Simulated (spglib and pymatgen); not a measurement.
```cif
data_H6B2Mg6O12
_chemical_formula_sum 'Mg6 B2 H6 O12'
_space_group_name_H-M_alt 'P63/m'
_space_group_IT_number 176
_space_group_name_Hall '-P 6c'
_cell_length_a 9.11639
_cell_length_b 9.11639
_cell_length_c 3.20621
_cell_angle_alpha 90.000
_cell_angle_beta 90.000
_cell_angle_gamma 120.000
loop_
_atom_site_label
_atom_site_type_symbol
_atom_site_symmetry_multiplicity
_atom_site_Wyckoff_symbol
_atom_site_fract_x
_atom_site_fract_y
_atom_site_fract_z
_atom_site_occupancy
Mg1 Mg 6 h 0.65665 0.03268 0.25000 1
B1 B 2 c 0.33333 0.66667 0.25000 1
H1 H 6 h 0.17104 0.00473 0.25000 1
O1 O 6 h 0.15768 0.55606 0.25000 1
O2 O 6 h 0.29206 0.08603 0.25000 1
```

Problem. Which tensor components does the point group allow?

Solution. 
```
Item                                                                                   Result
------------------------  -------------------------------------------------------------------
Point group                                                                               6/m
Centre of inversion                                                                       yes
Chiral (Sohncke) group                                                                     no
Spontaneous polarisation                                                            forbidden
Dielectric tensor                                       2 independent; non-zero ε11, ε22, ε33
Piezoelectric tensor                                                                 all zero
Elastic tensor            5 independent; non-zero C11, C12, C13, C22, C23, C33, C44, C55, C66
```

(Cartesian frame: a along x, b in the xy plane; Voigt indices.)

Structure: Materials Project mp-554719, relaxed with DFT. By spglib and pymatgen, symprec 0.01 Å.
